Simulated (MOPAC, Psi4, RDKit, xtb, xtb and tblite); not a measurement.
Two geometries of C10H12, SMILES CC/C=C\c1ccccc1, singlet, relaxed at GFN2-xTB with one dihedral held; other torsions can differ between them too.

Structure A

```
22

C     -3.2561     0.1973    -0.5241
C     -2.0518     0.3079     0.4099
C     -1.4982    -1.0445     0.7290
C     -0.2305    -1.4172     0.6081
C      0.8696    -0.5637     0.1358
C      1.2114     0.6099     0.8017
C      2.2667     1.3873     0.3597
C      2.9987     1.0013    -0.7503
C      2.6763    -0.1727    -1.4108
C      1.6270    -0.9546    -0.9651
H     -2.9636    -0.2692    -1.4623
H     -3.6612     1.1830    -0.7406
H     -4.0399    -0.4056    -0.0701
H     -1.2832     0.9293    -0.0521
H     -2.3687     0.7929     1.3390
H     -2.2310    -1.7650     1.0710
H      0.0445    -2.4451     0.8128
H      0.6476     0.9057     1.6747
H      2.5215     2.2961     0.8859
H      3.8216     1.6096    -1.0961
H      3.2487    -0.4820    -2.2735
H      1.3780    -1.8720    -1.4798
```

Structure B

```
22

C      3.0647    -0.5411    -1.8648
C      2.1414    -0.2069    -0.6945
C      1.5119    -1.4448    -0.1392
C      0.2378    -1.6076     0.2028
C     -0.8183    -0.5939     0.1467
C     -2.0628    -0.9308    -0.3840
C     -3.0754     0.0059    -0.4614
C     -2.8689     1.2936     0.0057
C     -1.6452     1.6341     0.5563
C     -0.6271     0.7003     0.6257
H      2.5032    -1.0199    -2.6640
H      3.5213     0.3639    -2.2592
H      3.8571    -1.2166    -1.5487
H      1.3705     0.4926    -1.0225
H      2.7299     0.2813     0.0897
H      2.1850    -2.2889    -0.0509
H     -0.0948    -2.5885     0.5220
H     -2.2269    -1.9353    -0.7485
H     -4.0313    -0.2687    -0.8841
H     -3.6613     2.0254    -0.0515
H     -1.4832     2.6328     0.9362
H      0.3155     0.9647     1.0809
```

**Question.** Which is lower in energy at the level B3LYP-D3(BJ)/def2-SVP // GFN2-xTB (Psi4), and by how much?

**Answer.** B is lower, by 3.00 kJ/mol (dihedral C3–C4–C5–C6: 60° in A, 135° in B).

E(B) − E(A) in kJ/mol at the other levels, on the same two geometries: GFN2-xTB (xtb and tblite) -1.53; MMFF94 // GFN2-xTB (RDKit) 2.34; B3LYP/def2-SVP // GFN2-xTB (Psi4) -3.02; PBE/def2-SVP // GFN2-xTB (Psi4) -3.42; PBE-D3(BJ)/def2-SVP // GFN2-xTB (Psi4) -3.37; UFF // GFN2-xTB (RDKit) -0.44; PM3, restricted, heats of formation // GFN2-xTB (MOPAC) 0.17; PM7, restricted, heats of formation // GFN2-xTB (MOPAC) 1.16; GFN1-xTB // GFN2-xTB (xtb) -1.28.
